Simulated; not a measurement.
Band structure of LaP2Ru2 (P1, 5 atoms in the cell).

```
CELL_PARAMETERS angstrom
     -2.01272     2.01272     5.47562
      2.01272    -2.01272     5.47562
      2.01272     2.01272    -5.47562
ATOMIC_POSITIONS crystal
  La 0.99321 0.00445 0.01800
  P  0.64840 0.64860 0.99194
  P  0.35913 0.35670 0.00178
  Ru 0.74531 0.24345 0.49516
  Ru 0.25395 0.74680 0.49312
```

Level of theory: PBEsol, PAW files made with PBE (plane waves).

Settings: kpoints.mp_grid.grid = 4 4 6; hamiltonian.xc = pbesol; hamiltonian.pseudopotentials = {kind: paw} (the program's default PAW files); scf.occupations.method = fermi_dirac; scf.occupations.width = 0.05 eV; kpoints.band_path.npoints = 8.

The starting cell comes from a database of computed structures (which also holds hypothetical and non-ambient phases and stackings), without a prior relaxation at this level. Its atoms were displaced at random from the sites of space group no. 139. Spin polarisation is off; with an odd number of electrons in the cell that forces a metal, and a magnetic state may lie lower.

Levels in eV from the Fermi level, bands 24 to 31:
```json
[
 {"point": "Γ", "24": "-0.84", "25": "-0.76", "26": "-0.67", "27": "-0.42", "28": "1.08", "29": "1.52", "30": "1.57", "31": "1.97"},
 {"point": "X", "24": "-1.74", "25": "-1.29", "26": "-1.13", "27": "-0.81", "28": "-0.65", "29": "1.30", "30": "1.33", "31": "1.92"},
 {"point": "Y", "24": "-1.92", "25": "-1.21", "26": "-0.97", "27": "-0.74", "28": "-0.60", "29": "1.31", "30": "1.34", "31": "1.90"},
 {"point": "S", "24": "-2.29", "25": "-2.06", "26": "-0.44", "27": "0.37", "28": "0.78", "29": "1.54", "30": "1.77", "31": "1.80"},
 {"point": "Z", "24": "-0.67", "25": "-0.09", "26": "-0.08", "27": "0.93", "28": "1.08", "29": "1.46", "30": "1.67", "31": "1.91"},
 {"point": "S1", "24": "-2.29", "25": "-2.06", "26": "-0.44", "27": "0.37", "28": "0.78", "29": "1.54", "30": "1.77", "31": "1.80"},
 {"point": "N", "24": "-2.42", "25": "-1.67", "26": "-1.44", "27": "0.57", "28": "0.94", "29": "1.20", "30": "1.77", "31": "1.91"},
 {"point": "P", "24": "-1.30", "25": "-1.22", "26": "-1.16", "27": "-1.11", "28": "-0.79", "29": "1.32", "30": "1.33", "31": "1.93"},
 {"point": "Y1", "24": "-1.92", "25": "-1.21", "26": "-0.96", "27": "-0.72", "28": "-0.62", "29": "1.31", "30": "1.35", "31": "1.90"}
]
```

Bands cross the Fermi level along this path, so the cell is metallic at this level.

Keys are those of the program.
